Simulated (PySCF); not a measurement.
Gas-phase reaction: 2 SnHCl + C3H4 (cyclic) → 2 SnH3Cl + 3 C

Energies from PySCF (xtb for GFN2), thermal terms from the rigid-rotor harmonic-oscillator model, ideal gas at 1 bar. † marks an energy on the PBE0/def2-TZVP geometry and frequencies; other levels use their own. MP2 and CCSD(T) freeze the core. Open shells (unrestricted): C (multiplicity 3); the rest are closed-shell singlets. GFN2 has no spin-polarisation term. Spin-orbit splitting is ignored; it lowers the true energy and changes the entropy of C. Sn: scalar-relativistic def2 core potential, no spin-orbit coupling. SnHCl, SnH3Cl: computed as isolated molecules; such fragments, hydroxides, amides, oligomers or adducts are transient or little studied in the gas. MP2 isn't extrapolated to the basis-set limit. CCSD(T) isn't extrapolated to the basis-set limit.

| level | ΔH°(298 K), kJ |
|---|---|
| CCSD(T)/def2-SVP† | 1716 |
| CCSD(T)/def2-TZVPP† | 1714 |
| GFN2-xTB | (withheld) |
| MP2/def2-TZVPP† | 1824 |
| PBE0/def2-QZVP† | (withheld) |
| r2SCAN/def2-TZVP† | (withheld) |

Problem. Complete the blanks.

Solution. 
- GFN2-xTB, ΔH°(298 K), kJ: 2711
- PBE0/def2-QZVP†, ΔH°(298 K), kJ: 1860
- r2SCAN/def2-TZVP†, ΔH°(298 K), kJ: 1815
